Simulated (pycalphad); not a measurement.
An equivalent pycalphad script:

```python
from pycalphad import Database, equilibrium, calculate, variables as v
import numpy as np
db = Database('COST507.tdb')
comps = ['AL', 'CE', 'VA']
phases = ['AL11_CEND3H', 'AL11_CEND3L', 'AL2_CEND', 'AL3_CEND', 'AL_CEND', 'AL_CEND3H', 'AL_CEND3L', 'BCC_A2', 'FCC_A1', 'LIQUID']
eq = equilibrium(db, comps, phases, {v.X('CE'): 0.0062, v.T: np.arange(1750, 499, -50), v.P: 101325, v.N: 1}, output=['HM', 'SM'])
```

CALPHAD calculation (pycalphad, COST 507 light-alloy database (1999)), 1 atm. The database dates from 1999; later assessments differ in places, in temperatures and in the compounds included. Phase fractions are per mole of atoms.

Results at three of the temperatures:

```
T = 1700.00 K, P = 101325 Pa, N = 1 mol of atoms
G = -102130 J/mol, H = 52087 J/mol, S = 90.72 J/(mol K)  (SER reference)
chemical potentials (J/mol): Al -100722, Ce -327728
phase             fraction      x(Al)      x(Ce)
LIQUID              1.0000     0.9938     0.0062
```

```
T = 1600.00 K, P = 101325 Pa, N = 1 mol of atoms
G = -93154 J/mol, H = 48898 J/mol, S = 88.78 J/(mol K)  (SER reference)
chemical potentials (J/mol): Al -91765, Ce -315725
phase             fraction      x(Al)      x(Ce)
LIQUID              1.0000     0.9938     0.0062
```

```
T = 1200.00 K, P = 101325 Pa, N = 1 mol of atoms
G = -59390 J/mol, H = 36124 J/mol, S = 79.59 J/(mol K)  (SER reference)
chemical potentials (J/mol): Al -58065, Ce -271660
phase             fraction      x(Al)      x(Ce)
LIQUID              1.0000     0.9938     0.0062
```

Changes of the phase set, refined by bisection:

| T (K) | phases above | phases below |
|---|---|---|
| 928.6 | liquid | fcc + liquid |
| 897.0 | fcc + liquid | AL11_CEND3L + fcc |

Database names, with the compositions (at.%) that they take in these runs: AL11_CEND3L: Al 79 Ce 21.
